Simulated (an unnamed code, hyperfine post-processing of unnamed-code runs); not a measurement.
# Hyperfine shifts in Li2Fe5P4O16 from spin-polarised DFT, part 2 of 2

How far does Fe shift the 7Li, 31P and 17O resonances of Li2Fe5P4O16 at 298 K?

DFT, PBEsol+U, plane-wave PAW, default files, collinear spin, scalar-relativistic.

So far, absolute magnetization (μB): step 2 (the ferromagnetic state) 20.0.

### Step 3. Spin flips

Above the ordering point the moments are not free: their couplings set the Weiss constant, which scales every shift. Reversing one ion measures these couplings, and shows at once how much of each shift that ion sends.

File input.yaml:

```yaml
crystal:
  lattice:
    - [5.3296847058, 0.0, 0.0]
    - [-1.6121647826, 7.9631570258, 0.0]
    - [-0.1933677282, -3.1051101574, 7.7083368468]
  atoms:
    - { symbol: Fe, position: [0.0968389627, 0.2484609746, 0.7901142137], spin: -3.3 }
    - { symbol: Fe, position: [0.9031610373, 0.7515390254, 0.2098857863], spin: 3.3 }
    - { symbol: Fe, position: [0.0, 0.0, 0.0], spin: 3.4 }
    - { symbol: Fe, position: [0.6272333255, 0.4011773532, 0.6573967895], spin: 3.3 }
    - { symbol: Fe, position: [0.3727666745, 0.5988226468, 0.3426032105], spin: 3.3 }
    - { symbol: P, position: [0.368887814, 0.70113293, 0.9893423018] }
    - { symbol: P, position: [0.631112186, 0.29886707, 0.0106576982] }
    - { symbol: P, position: [0.1139393007, 0.215498211, 0.4184437942] }
    - { symbol: P, position: [0.8860606993, 0.784501789, 0.5815562058] }
    - { symbol: O, position: [0.7660255287, 0.1832018637, 0.0808779079] }
    - { symbol: O, position: [0.2339744713, 0.8167981363, 0.9191220921] }
    - { symbol: O, position: [0.3628685777, 0.5158712478, 0.8486204498] }
    - { symbol: O, position: [0.6371314223, 0.4841287522, 0.1513795502] }
    - { symbol: O, position: [0.2803591852, 0.2039124252, 0.5710648234] }
    - { symbol: O, position: [0.7196408148, 0.7960875748, 0.4289351766] }
    - { symbol: O, position: [0.3520217941, 0.1840274616, 0.933506788] }
    - { symbol: O, position: [0.6479782059, 0.8159725384, 0.066493212] }
    - { symbol: O, position: [0.2617867426, 0.3740004173, 0.3767230316] }
    - { symbol: O, position: [0.7382132574, 0.6259995827, 0.6232769684] }
    - { symbol: O, position: [0.7721933551, 0.3258334341, 0.8540268227] }
    - { symbol: O, position: [0.2278066449, 0.6741665659, 0.1459731773] }
    - { symbol: O, position: [0.8964874379, 0.9632296053, 0.7418780131] }
    - { symbol: O, position: [0.1035125621, 0.0367703947, 0.2581219869] }
    - { symbol: O, position: [0.8388015289, 0.2288986506, 0.4669470381] }
    - { symbol: O, position: [0.1611984711, 0.7711013494, 0.5330529619] }
    - { symbol: Li, position: [0.6055229128, 0.0862578772, 0.2509176306] }
    - { symbol: Li, position: [0.3944770872, 0.9137421228, 0.7490823694] }
magnetization:
  spin_polarized: true
kpoints:
  mp_grid: { grid: [5, 4, 3] }
scf:
  lower_state_search: "off"
  occupations: { method: fermi_dirac, width: 0.02 }
hamiltonian:
  xc: pbesol
  hubbard: [{ species: Fe, l: d, u_eff: 4 }]
output:
  efg:
    contact_densities: true
    quadrupole_moments_barn: { O: -0.02558, Li: -0.0401 }
  forces: false
```

On the command line:

```console
$ dft run input.yaml --threads 4 --pin off --max-ram 16384MiB --backend cpu --events-out ev --progress --plain --runs-dir out
```

The program printed:

```text
[a pick of lines, long numbers rounded; other set-up, energy and force rows are left out]
[...]
atom   1  Fe V_zz =   +15.642024   η = 0.0769   by run symmetry: allowed
[...]
atom   2  Fe V_zz =   +15.559991   η = 0.1427   by run symmetry: allowed
[...]
atom   3  Fe V_zz =   +17.163227   η = 0.8143   by run symmetry: allowed
[...]
atom   4  Fe V_zz =   +15.960223   η = 0.1807   by run symmetry: allowed
[...]
atom   5  Fe V_zz =   +15.894383   η = 0.1758   by run symmetry: allowed
[...]
atom   6  P  V_zz =    -2.172056   η = 0.7974   by run symmetry: allowed
[...]
atom   7  P  V_zz =    -2.173935   η = 0.8030   by run symmetry: allowed
[...]
atom   8  P  V_zz =    -1.082234   η = 0.9011   by run symmetry: allowed
[...]
atom   9  P  V_zz =    -1.078122   η = 0.9019   by run symmetry: allowed
[...]
atom  10  O  V_zz =    +9.412661   η = 0.4032   by run symmetry: allowed   C_q = -5.8219 MHz
[...]
atom  13  O  V_zz =    +9.242894   η = 0.5384   by run symmetry: allowed   C_q = -5.7169 MHz
[...]
atom  14  O  V_zz =    +8.286011   η = 0.6600   by run symmetry: allowed   C_q = -5.1251 MHz
[...]
atom  15  O  V_zz =    +8.300855   η = 0.6460   by run symmetry: allowed   C_q = -5.1343 MHz
[...]
atom  16  O  V_zz =    +8.975516   η = 0.1441   by run symmetry: allowed   C_q = -5.5516 MHz
[...]
atom  17  O  V_zz =    +8.960854   η = 0.1461   by run symmetry: allowed   C_q = -5.5425 MHz
[...]
atom  22  O  V_zz =    +8.577691   η = 0.1805   by run symmetry: allowed   C_q = -5.3055 MHz
[...]
atom  23  O  V_zz =    +8.582667   η = 0.1760   by run symmetry: allowed   C_q = -5.3086 MHz
[...]
atom  24  O  V_zz =    +9.326119   η = 0.3306   by run symmetry: allowed   C_q = -5.7684 MHz
[...]
atom  25  O  V_zz =    +9.321145   η = 0.3341   by run symmetry: allowed   C_q = -5.7653 MHz
[...]
atom  26  Li V_zz =    +0.180693   η = 0.8374   by run symmetry: allowed   C_q = -0.1752 MHz
[...]
atom  27  Li V_zz =    +0.180744   η = 0.8363   by run symmetry: allowed   C_q = -0.1753 MHz
[...]
Occupation matrices written to <dir>
```

Run time: 5.2 min. Hardware: 4 threads of Intel Xeon Platinum 8488C (Sapphire Rapids), shared host; peak memory 2.9 GiB.

The parallel state has -34587.2693 eV at zero smearing. Each flip reverses one ion with all its periodic images. It gives an energy and, by half the change of the contact field, the share of that set of ions in each shift at 298 K (ppm; atoms of one site can get unlike shares):

```
atom reversed  energy (eV)  change (meV)         Li         P(1)         P(2)       O(1)         O(2)          O(3)         O(4)
          Fe1  -34587.2812         -11.9  -4.2 / 45  2410 / 4490  1450 / 2700  238 / 952  324 / 15100  -4.4 / 11100  545 / 12000
          Fe3  -34587.2707          -1.5        2.0         5860         1680      15700          697           846        13000
          Fe4  -34587.2906         -21.3   2.9 / 32  1480 / 2600  4820 / 6880  227 / 519   24 / 14900   565 / 10600     -14 / 88
```

In mean-field theory Θ = ΔE (S + 1) / (6 S k_B), as a plain mean over the flips, not weighted by how often each ion occurs: Θ = -34 K. Couplings between an ion and its own images are missing, but in this cell they lie beyond the nearest magnetic neighbours. Θ = 0 is used for the shifts.

### Step 4. Other levels of theory

Spin transfer to the ligands hangs on how far the functional delocalises the open shell, so other levels show how much the fields depend on it.

Contact fields (T) with all moments parallel; times on 4 threads of Intel Xeon Platinum 8488C (Sapphire Rapids), shared host.

```
              level  moment (μB)     time       Li  P(1)  P(2)  O(1)  O(2)  O(3)
  PBEsol +U Fe 4 eV        20.00    3 min   0.0173  3.74  3.89  3.92  6.88  5.11
   LDA +U Fe 5.3 eV        20.00  2.5 min   0.0139  3.35  3.51  3.50  6.36  4.54
PBEsol (gap closed)        20.00     78 s  0.00604  3.22  3.68  4.83  8.66  6.35
```

### Step 5. From fields to shifts

The shift is δ = B · g μB (S + 1) / (3 k_B (T − Θ)) with g = 2; at 298 K and Θ = 0 K one tesla gives 4508 ppm. The anisotropy is a sum over point dipoles on the Fe ions, scaled alike; on atoms bound to Fe, spin in their own p shell adds an anisotropy that this leaves out.

```
site  nucleus  δ_iso (ppm)  with the calculated Θ  reduced anisotropy (ppm)  asymmetry
  Li      7Li           78                     70                       984       0.09
P(1)      31P        16900                  15200                       869       0.13
P(2)      31P        17500                  15800                      1370       0.69
O(1)      17O        17700                  15900                      3570       0.30
O(2)      17O        31000                  27900                     -2710       0.30
O(3)      17O        23100                  20700                     -3650       0.56
O(4)      17O        25600                  23000                     -3140       0.46
O(5)      17O        15800                  14200                      4080       0.45
O(6)      17O        22400                  20100                      4170       0.75
O(7)      17O        29700                  26700                     -3500       0.28
O(8)      17O        16700                  15000                      2790       0.47
```

The reduced anisotropy is δ_zz − δ_iso, with zz the principal value farthest from δ_iso. The Weiss constant adds its own doubt: exchange couplings from semilocal functionals with a U can miss even their sign, and a Θ lower by 100 K would lower every shift by 25 %.

7Li MAS at 9.4 T (155.6 MHz), 62.5 kHz, 298 K; contact and dipolar shift alone, no orbital or quadrupolar part; lines under 1.5 % of the strongest are left out. Lines of the NMR spectrum (strongest = 100):

```
position (ppm)      label  intensity
        -725.5      Li -2        8.3
        -323.8      Li -1         71
          78.0  Li centre        100
         479.8      Li +1         32
         881.6      Li +2         22
        1283.4      Li +3        3.8
```

31P MAS at 9.4 T (162.2 MHz), 62.5 kHz, 298 K; contact and dipolar shift alone, no orbital or quadrupolar part; lines under 1.5 % of the strongest are left out. Lines of the NMR spectrum (strongest = 100):

```
position (ppm)        label  intensity
       16003.0      P(2) -4        1.9
       16090.6      P(1) -2        5.8
       16388.5      P(2) -3        8.7
       16476.0      P(1) -1         57
       16773.9      P(2) -2         25
       16861.4  P(1) centre        100
       17159.3      P(2) -1         59
       17246.8      P(1) +1         28
       17544.7  P(2) centre         38
       17632.2      P(1) +2         17
       17930.1      P(2) +1         35
       18017.6      P(1) +3        2.5
       18315.5      P(2) +2         27
       18700.9      P(2) +3         13
       19086.3      P(2) +4        3.5
```

### Step 6. Summary of results

* spin of Fe: 2.00
* Weiss constant, mean field (rough, not used): -34 K
* 7Li contact shift at 298 K, Θ = 0 K: 78 ppm
* 31P contact shift at 298 K, Θ = 0 K: 16900, 17500 ppm
* 17O contact shift at 298 K, Θ = 0 K: 17700, 31000, 23100, 25600, 15800, 22400, 29700, 16700 ppm

What this shows: At 298 K the Fe moments shift 7Li on Li by 78 ppm, 31P on P(1) by 16900 ppm, 31P on P(2) by 17500 ppm, 17O on O(1) by 17700 ppm, 17O on O(2) by 31000 ppm and 17O on O(3) by 23100 ppm, scaled with a pure Curie law. No measured Weiss constant is at hand, and the one from single flips is too rough to scale with, so the shifts are given for a pure Curie law; each 30 K of Θ would move them by about 10 %. The calculated Θ of -34 K would multiply them by 0.90. Over the levels shown that keep the moment and carry no mark, the field at Li runs from 0.0139 T (LDA +U Fe 5.3 eV) to 0.0173 T (PBEsol +U Fe 4 eV). 1 further run of this session (trial settings, or flips that did not finish) is not shown. All this holds only well above the ordering temperature and the strongest exchange, neither of which is computed. The orbital (chemical) shift and the pseudocontact shift from g anisotropy are not included. The moment is taken as spin only; Fe in this state can carry an orbital part, which raises the real effective moment. For anions bound to the magnetic ion the point-dipole anisotropy lacks the spin in their own p orbitals, and their lines are broad and relax fast. The dipole sum is for a spherical crystallite; bulk susceptibility, which broadens real lines, and quadrupolar couplings are left out.

[Logs are printed without paths, hosts, clocks, repeated set-up lines and the standing remarks that a program may print on its own settings, such as how far it seeks lower states.]

[Hosts, paths, dates, database ids (printed as entryN), source tags and the programs' standing remarks are cut or masked in the printed files.]
